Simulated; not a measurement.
Job for the program: R-CCSD(T)/aug-cc-pV(D+d)Z on C3H4 (SMILES C=C=C) with ghost functions, monomers drawn apart or pushed together. Files ending in .json are basis or fitting sets from the Basis Set Exchange.

Input for the program:
```yaml
crystal:
  periodic: [false, false, false]
  atoms:
    - {symbol: C, position_ang: [0.15554157, 1.27973168, 4.51959851]}
    - {symbol: C, position_ang: [-0.00214005, -0.00139221, 4.36787150]}
    - {symbol: C, position_ang: [-0.16073940, -1.28227372, 4.20611723]}
    - {symbol: H, position_ang: [0.22254457, 1.93613357, 3.65981116]}
    - {symbol: H, position_ang: [0.22398193, 1.72531478, 5.50539243]}
    - {symbol: H, position_ang: [-1.14895572, -1.72438074, 4.15008055]}
    - {symbol: H, position_ang: [0.68948637, -1.94968366, 4.12425317]}
basis:
  gaussian:
    orbitals: aug-cc-pV_D+d_Z.json
    ghost_atoms:
      - {symbol: P, position_ang: [-0.05017022, 0.25014307, 0.30958094]}
      - {symbol: H, position_ang: [0.85277266, -0.83281423, 0.44674705]}
      - {symbol: H, position_ang: [-1.19618934, -0.56251680, 0.49209668]}
      - {symbol: H, position_ang: [-0.09445201, 0.15309444, -1.10671811]}
magnetization: {spin_polarized: false}
correlation: {method: ccsd_t, electrons: outside_noble_gas}
scf: {lower_state_search: off}
```

The log:

```
WARN dft: RAYON_NUM_THREADS=1 ignored (pool sized by the plan → 1); use --threads N
Functional definition: HF
these checks for a lower state are left out or cut short: stability, starts, cluster_reference, orbital_swaps, neighbouring_geometries, increment
integrals: 0.51 GiB planned
1481 factors; integrals over basis functions are off by at most 1.2e-3 eV
mean field: 0.39 GiB planned
mean field evaluation 1: about -3150.8602 eV, gradient 2.7e1 eV
mean field evaluation 2: about -3150.8603 eV, gradient 2.7e1 eV
mean field evaluation 4: about -3153.1416 eV, gradient 2.7e0 eV
mean field evaluation 8: about -3153.1732 eV, gradient 7.3e-2 eV
mean field -3153.17325473 eV, -115.8769798139 hartree, gradient 2.7e-6 eV, S^2 0.000000; 0 other end points of the search recorded, 0 dependent functions left out
3 core orbitals not correlated
reference -3153.17325473 eV, -115.8769798139 hartree; 8, 8 occupied and 153, 153 virtual orbitals, 1481 factors
second order -11.00545639 eV of doubles, -0.00000000 eV of singles
coupled cluster: 1.78 GiB planned
cycle   1  -11.49199185 eV  change   -4.9e-1 eV  update   7.7e-2
cycle   2  -11.82900610 eV  change   -3.4e-1 eV  update   2.7e-2
cycle   3  -11.90142303 eV  change   -7.2e-2 eV  update   1.2e-2
cycle   4  -11.90185180 eV  change   -4.3e-4 eV  update   3.7e-3
cycle   5  -11.90349289 eV  change   -1.6e-3 eV  update   1.2e-3
cycle   6  -11.90362735 eV  change   -1.3e-4 eV  update   3.8e-4
cycle   7  -11.90366937 eV  change   -4.2e-5 eV  update   1.2e-4
cycle   8  -11.90372424 eV  change   -5.5e-5 eV  update   4.6e-5
cycle   9  -11.90372517 eV  change   -9.3e-7 eV  update   1.3e-5
perturbative correction -0.49171791 eV, -0.0180703000 hartree
Total energy: -3165.56869782 eV, -116.3325039452 hartree
Checks for a lower state left out: stability, starts, cluster_reference, orbital_swaps, neighbouring_geometries, increment
```

The calculation finished and met its thresholds.

Cost: around 16 core-seconds (rough).
